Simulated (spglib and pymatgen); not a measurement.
MgSn: one structure

The cell below is in an arbitrary setting: basis, origin, orientation and order of atoms are not standard.

```cif
data_MgSn
_chemical_formula_sum 'Mg1 Sn1'
_space_group_name_H-M_alt 'P 1'
_space_group_IT_number 1
_cell_length_a 5.38360
_cell_length_b 6.33128
_cell_length_c 3.33196
_cell_angle_alpha 58.246
_cell_angle_beta 51.763
_cell_angle_gamma 101.472
loop_
_space_group_symop_operation_xyz
  'x, y, z'
loop_
_atom_site_label
_atom_site_type_symbol
_atom_site_fract_x
_atom_site_fract_y
_atom_site_fract_z
_atom_site_occupancy
Mg1 Mg 0.46881 0.14256 0.47407 1
Sn1 Sn 0.46881 0.64256 0.47407 1
```

### Question
Determine the space group and list the independent atoms.

### Answer
Tetragonal, point group 4/mmm, Pearson symbol tP2; the primitive cell holds 2 atoms. Sites, in one of the equivalent choices of origin:

Space group P4/mmm (No. 123); a = 3.3320 Å, b = 3.3320 Å, c = 4.2286 Å, α = 90.00°, β = 90.00°, γ = 90.00°

```
atom  site  symmetry       x       y       z
----  ----  --------  ------  ------  ------
Mg      1a     4/mmm  0.0000  0.0000  0.0000
Sn      1d     4/mmm  0.5000  0.5000  0.5000
```

Coordinates from mp-1094801 of the Materials Project (computed, not measured). (spglib and pymatgen; tolerance 0.01 Å.)
